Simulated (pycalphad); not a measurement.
CALPHAD calculation (pycalphad, COST 507 light-alloy database (1999)), 1 atm. The database dates from 1999; later assessments differ in places, in temperatures and in the compounds included. Phase fractions are per mole of atoms.

Give the equilibrium state of Ce-68.47Al (at.%) at 797 °C.

AL2_CEND, fraction 0.784, with 66.7 Al at.%; AL3_CEND, fraction 0.216, with 75.0 Al at.%.

Give the equilibrium state of Ce-68.47Al (at.%) at 1317 °C.

AL2_CEND, fraction 0.861, with 66.7 Al at.%; LIQUID, fraction 0.139, with 79.6 Al at.%.

Database names, with the compositions (at.%) that they take in these runs: AL2_CEND: Al 67 Ce 33; AL3_CEND: Al 75 Ce 25.
